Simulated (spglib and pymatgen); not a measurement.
Total pair distribution g(r) of the ideal crystal, all pairs weighted alike, broadened by a Gaussian of σ = 0.08 Å:

(r (Å), g(r)): (2.5, 0.00); (2.6, 0.07); (2.7, 0.90); (2.8, 2.85); (2.9, 4.01); (3.0, 3.18); (3.1, 1.43); (3.2, 1.43); (3.3, 1.54); (3.4, 2.40); (3.5, 1.64); (3.6, 0.96); (3.7, 1.43); (3.8, 0.94); (3.9, 0.14); (4.0, 0.00); (4.1, 0.00); (4.2, 0.08); (4.3, 0.72); (4.4, 1.35); (4.5, 0.54); (4.6, 0.14); (4.7, 0.29); (4.8, 0.26); (4.9, 0.28); (5.0, 0.20); (5.1, 0.43); (5.2, 1.82); (5.3, 2.84); (5.4, 2.59); (5.5, 2.72); (5.6, 2.02); (5.7, 0.68); (5.8, 0.75); (5.9, 1.26); (6.0, 1.26)

To which candidate does the pair distribution belong?
(A) TmS, Fm-3m (No. 225), a = b = c = 5.4067 Å, α = β = γ = 90.00°
(B) TmMg, Pm-3m (No. 221), a = b = c = 3.7470 Å, α = β = γ = 90.00°
(C) Tm5Ir3, P6₃/mcm (No. 193), a = b = 8.1828 Å, c = 6.0878 Å, α = β = 90.00°, γ = 120.00°
(D) TmIr2, Fd-3m, origin choice 1 (No. 227), a = b = c = 7.4918 Å, α = β = γ = 90.00°

C, Tm5Ir3, P6₃/mcm (No. 193), a = b = 8.1828 Å, c = 6.0878 Å, α = β = 90.00°, γ = 120.00°

Other candidates: TmS, DFT-relaxed, Materials Project mp-1766; TmMg, DFT-relaxed, Materials Project mp-1505; TmIr2, DFT-relaxed, Materials Project mp-30743.

Coordinates from mp-1208004 of the Materials Project (computed, not measured). Analysis: spglib and pymatgen, 0.01 Å.
